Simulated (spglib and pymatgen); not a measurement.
## Gd$_{3}$BWO$_{9}$: one structure

```
CELL_PARAMETERS angstrom
      8.66960     0.00000     0.00000
     -4.33480     7.50809     0.00000
      0.00000     0.00000     5.47653
ATOMIC_POSITIONS crystal
  Gd 0.07878 0.72290 0.69885
  Gd 0.35588 0.07878 0.19885
  Gd 0.27710 0.35588 0.69885
  Gd 0.92122 0.27710 0.19885
  Gd 0.64412 0.92122 0.69885
  Gd 0.72290 0.64412 0.19885
  B  0.00000 0.00000 0.86880
  B  0.00000 0.00000 0.36880
  W  0.33333 0.66667 0.24164
  W  0.66667 0.33333 0.74164
  O  0.17925 0.05426 0.86016
  O  0.12499 0.17925 0.36016
  O  0.94574 0.12499 0.86016
  O  0.82075 0.94574 0.36016
  O  0.87501 0.82075 0.86016
  O  0.05426 0.87501 0.36016
  O  0.38697 0.86794 0.46897
  O  0.51903 0.38697 0.96897
  O  0.13206 0.51903 0.46897
  O  0.61303 0.13206 0.96897
  O  0.48097 0.61303 0.46897
  O  0.86794 0.48097 0.96897
  O  0.79623 0.53659 0.53450
  O  0.25964 0.79623 0.03450
  O  0.46341 0.25964 0.53450
  O  0.20377 0.46341 0.03450
  O  0.74036 0.20377 0.53450
  O  0.53659 0.74036 0.03450
```

### Question
Write the same structure as an XYZ file.

### Answer

```xyz
28
Lattice="8.6696 0.0000 0.0000 -4.3348 7.5081 0.0000 0.0000 0.0000 5.4765" Properties=species:S:1:pos:R:3 pbc="T T T"
Gd    -2.4506     5.4276     3.8273
Gd     2.7438     0.5915     1.0890
Gd     0.8597     2.6720     3.8273
Gd     6.7854     2.0805     1.0890
Gd     1.5910     6.9166     3.8273
Gd     3.4751     4.8361     1.0890
B      0.0000     0.0000     4.7580
B      0.0000     0.0000     2.0197
W      0.0000     5.0054     1.3233
W      4.3348     2.5027     4.0616
O      1.3188     0.4074     4.7107
O      0.3066     1.3458     1.9724
O      7.6574     0.9384     4.7107
O      3.0160     7.1007     1.9724
O      4.0282     6.1623     4.7107
O     -3.3226     6.5697     1.9724
O     -0.4075     6.5166     2.5683
O      2.8223     2.9054     5.3066
O     -1.1050     3.8969     2.5683
O      4.7423     0.9915     5.3066
O      1.5125     4.6027     2.5683
O      5.4398     3.6112     5.3066
O      4.5770     4.0288     2.9272
O     -1.2005     5.9782     0.1889
O      2.8921     1.9494     2.9272
O     -0.2422     3.4793     0.1889
O      5.5353     1.5299     2.9272
O      1.4427     5.5587     0.1889
```

The structure is the DFT-relaxed one (GGA, GGA+U or r2SCAN) of Materials Project entry mp-561177. By spglib and pymatgen, symprec 0.01 Å.
